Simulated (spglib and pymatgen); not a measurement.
This cell was written in a non-standard basis with a shifted origin.

```
Mo3(Se2S)2
1.0
   20.81652   -17.70188    -9.93648
   -2.46985    -2.12528    -0.30988
   16.64317   -19.96080   -13.03799
Mo S Se
3 2 4
Direct
  0.29944   0.36472   0.15036
  0.83868   0.90396   0.15036
  0.40239   0.13434   0.81703
  0.12186   0.18714   0.15036
  0.01626   0.08154   0.15036
  0.69054   0.42249   0.81703
  0.57497   0.30692   0.81703
  0.11424   0.84619   0.81703
  0.22981   0.96176   0.81703
```

**Question.** Find the space group, the conventional cell and the occupied Wyckoff positions.

**Answer.** Hexagonal, point group -6m2, Pearson symbol hP9; the primitive cell holds 9 atoms. Sites, in one of the equivalent choices of origin:

Space group P-6m2 (No. 187); a = b = 3.2731 Å, c = 28.8913 Å, α = β = 90.00°, γ = 120.00°

```tsv
atom	site	symmetry	x	y	z
Mo	2g	3m.	0.0000	0.0000	0.2696
Mo	1d	-6m2	0.3333	0.6667	0.5000
Se	2h	3m.	0.3333	0.6667	0.2119
Se	2h	3m.	0.3333	0.6667	0.3274
S	2g	3m.	0.0000	0.0000	0.4472
```

Coordinates from mp-1025819 of the Materials Project (computed, not measured). By spglib and pymatgen, symprec 0.01 Å.
